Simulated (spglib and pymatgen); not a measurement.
```cif
data_Bi4K4O32W8
_chemical_formula_sum 'K4 Bi4 W8 O32'
_space_group_name_H-M_alt 'C2/c'
_space_group_IT_number 15
_space_group_name_Hall '-C 2yc'
_cell_length_a 11.12047
_cell_length_b 10.90780
_cell_length_c 7.53203
_cell_angle_alpha 90.000
_cell_angle_beta 130.662
_cell_angle_gamma 90.000
loop_
_atom_site_label
_atom_site_type_symbol
_atom_site_symmetry_multiplicity
_atom_site_Wyckoff_symbol
_atom_site_fract_x
_atom_site_fract_y
_atom_site_fract_z
_atom_site_occupancy
K1 K 4 e 0.00000 0.71332 0.25000 1
Bi1 Bi 4 e 0.00000 0.28026 0.25000 1
W1 W 8 f 0.19437 0.00460 0.21404 1
O1 O 8 f 0.13517 0.40818 0.18386 1
O2 O 8 f 0.28721 0.15295 0.36633 1
O3 O 8 f 0.31200 0.44202 0.05712 1
O4 O 8 f 0.01604 0.10836 0.47189 1
```

Do the factor-group analysis of the Γ-point phonons.

Point group 2/m, 24 atoms in the primitive cell, 72 modes. Γ = 17Ag + 19Bg + 17Au + 19Bu. Acoustic: Au + 2Bu. IR active: 16Au + 17Bu. Raman active: 17Ag + 19Bg. Silent: none. (Labels as in phonopy's character tables, standard setting.)

State what symmetry allows for the dielectric, piezoelectric and elastic tensors.


- Point group: 2/m
- Centre of inversion: yes
- Chiral (Sohncke) group: no
- Spontaneous polarisation: forbidden
- Dielectric tensor: 4 independent; non-zero ε11, ε22, ε33, ε13
- Piezoelectric tensor: all zero
- Elastic tensor: 13 independent; non-zero C11, C12, C13, C15, C22, C23, C25, C33, C35, C44, C46, C55, C66

(Cartesian frame: b along y, a along x; Voigt indices.)

The structure is the DFT-relaxed one (GGA, GGA+U or r2SCAN) of Materials Project entry mp-23136. (spglib and pymatgen; tolerance 0.01 Å.)
